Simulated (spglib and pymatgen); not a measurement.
## KHCO$_{2}$: one structure

Data:

```yaml
crystal:
  lattice:
    - [2.96559, -3.47559, 0.00000]
    - [2.96559, 3.47559, 0.00000]
    - [0.00000, 0.00000, 7.05183]
  atoms:
    - { symbol: K, position: [0.00000, 0.00000, 0.50000] }
    - { symbol: K, position: [0.00000, 0.00000, 0.00000] }
    - { symbol: H, position: [0.44160, 0.55840, 0.25000] }
    - { symbol: H, position: [0.55840, 0.44160, 0.75000] }
    - { symbol: C, position: [0.60184, 0.39816, 0.25000] }
    - { symbol: C, position: [0.39816, 0.60184, 0.75000] }
    - { symbol: O, position: [0.49474, 0.12338, 0.25000] }
    - { symbol: O, position: [0.50526, 0.87662, 0.75000] }
    - { symbol: O, position: [0.12338, 0.49474, 0.75000] }
    - { symbol: O, position: [0.87662, 0.50526, 0.25000] }
```

### Question
What is the symmetry of this crystal? Give space group, standard cell and sites.

### Answer
Orthorhombic, point group mmm, Pearson symbol oS20; the primitive cell holds 10 atoms. Sites, in one of the equivalent choices of origin:

Space group Cmcm (No. 63); a = 5.9312 Å, b = 6.9512 Å, c = 7.0518 Å, α = β = γ = 90.00°

| atom | site | symmetry | x | y | z |
|---|---|---|---|---|---|
| K | 4a | 2/m.. | 0.0000 | 0.0000 | 0.0000 |
| H | 4c | m2m | 0.0000 | 0.5584 | 0.2500 |
| C | 4c | m2m | 0.0000 | 0.3982 | 0.2500 |
| O | 8g | ..m | 0.1909 | 0.3143 | 0.2500 |

Structure: Materials Project mp-643989, relaxed with DFT. Analysis: spglib and pymatgen, 0.01 Å.
